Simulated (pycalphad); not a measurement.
CALPHAD calculation (pycalphad, COST 507 light-alloy database (1999)), 1 atm. The database dates from 1999; later assessments differ in places, in temperatures and in the compounds included. Amounts are mole fractions of atoms. Diffusion is slow at the low end, where real alloys seldom reach equilibrium.

Give the equilibrium state of Zn-12.75Cu (wt.%) at 300 K.

hcp, fraction 0.843, with 15.1 Cu wt.%; hcp (Zn), fraction 0.157, with 0.07 Cu wt.%.

Give the equilibrium state of Zn-12.75Cu (wt.%) at 725 K.


```
T = 725.00 K, P = 101325 Pa, N = 1 mol of atoms
G = -40975 J/mol, H = 8529 J/mol, S = 68.28 J/(mol K)  (SER reference)
chemical potentials (J/mol): Zn -36453, Cu -71046
phase             fraction      x(Zn)      x(Cu)
HCP_A3              0.9351     0.8620     0.1380
LIQUID              0.0649     0.9743     0.0257
```

HCP_A3 is hcp. In Cu-Zn the hcp model also describes the ε phase near CuZn₄.
